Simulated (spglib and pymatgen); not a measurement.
A powder of Hf5Ir3 is hexagonal.

Simulated powder pattern, Cu Kα, λ = 1.54184 Å (kinematic, ideal powder, no thermal factors, no anomalous dispersion; the 18 strongest lines at most, above 1 %, up to 2θ = 90°):

| 2θ (°) | I/Imax (%) |
|---|---|
| 12.91 | 8.1 |
| 32.49 | 19 |
| 34.62 | 29 |
| 35.09 | 11 |
| 38.39 | 100 |
| 39.44 | 37 |
| 39.86 | 67 |
| 42.07 | 9.6 |
| 48.90 | 7.3 |
| 50.80 | 15 |
| 57.32 | 14 |
| 61.91 | 26 |
| 63.98 | 10 |
| 68.04 | 8.9 |
| 73.04 | 7.3 |
| 73.87 | 8.6 |
| 77.81 | 18 |
| 81.59 | 9.5 |

Task: Assign Miller indices and find the cell.

Result: Centring P, a = 7.915 Å, b = 7.915 Å, c = 5.512 Å, α = 90.00°, β = 90.00°, γ = 120.00°. Lines: 12.91° (1 0 -1 0), 32.49° (0002), 34.62° (2 1 -3 0), 35.09° (1 0 -1 2), 38.39° (2 1 -3 1), 39.44° (3 0 -3 0), 39.86° (1 1 -2 2), 42.07° (2 0 -2 2), 48.90° (2 2 -4 1), 50.80° (3 1 -4 1), 57.32° (2 2 -4 2), 61.91° (2 1 -3 3), 63.98° (4 0 -4 2), 68.04° (0004), 73.04° (4 2 -6 0), 73.87° (3 3 -6 1), 77.81° (5 0 -5 2), 81.59° (3 0 -3 4). The structure behind the pattern has space group P6₃/mcm (No. 193); the lines alone need not fix it.

The structure is the DFT-relaxed one (GGA, GGA+U or r2SCAN) of Materials Project entry mp-1189573. Worked out with spglib and pymatgen to 0.01 Å.
